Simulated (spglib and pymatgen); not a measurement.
Simulated powder pattern, Co Kα, λ = 1.79026 Å (kinematic, ideal powder, no thermal factors, no anomalous dispersion; the 14 strongest lines at most, above 1 %, up to 2θ = 90°):

| 2θ (°) | I/Imax (%) |
|---|---|
| 15.66 | 57 |
| 30.23 | 77 |
| 36.66 | 99 |
| 40.09 | 11 |
| 48.23 | 36 |
| 52.82 | 100 |
| 55.44 | 16 |
| 62.08 | 11 |
| 66.02 | 25 |
| 68.32 | 9.4 |
| 74.31 | 18 |
| 77.96 | 16 |
| 85.84 | 12 |
| 89.38 | 36 |

Pick the candidate that matches the pattern.
A. Mn(SbSe2)2, C2/m (No. 12), a = 13.3080 Å, b = 3.9780 Å, c = 15.8865 Å, α = γ = 90.00°, β = 114.68°
B. Lu2MnSe4, Fd-3m, origin choice 1 (No. 227), a = b = c = 11.3839 Å, α = β = γ = 90.00°
C. LuTlSe2, R-3m, hexagonal axes (No. 166), a = b = 4.0791 Å, c = 23.2150 Å, α = β = 90.00°, γ = 120.00°
D. Lu2SeO2, P-3m1 (No. 164), a = b = 3.7161 Å, c = 6.6468 Å, α = β = 90.00°, γ = 120.00°

B, Lu2MnSe4, Fd-3m, origin choice 1 (No. 227), a = b = c = 11.3839 Å, α = β = γ = 90.00°

Other candidates: LuTlSe2, DFT-relaxed, Materials Project mp-1001611; Lu2SeO2, DFT-relaxed, Materials Project mp-1206825; Mn(SbSe2)2, DFT-relaxed, Materials Project mp-1210700.

The structure is the DFT-relaxed one (GGA, GGA+U or r2SCAN) of Materials Project entry mp-1103893. (spglib and pymatgen; tolerance 0.01 Å.)
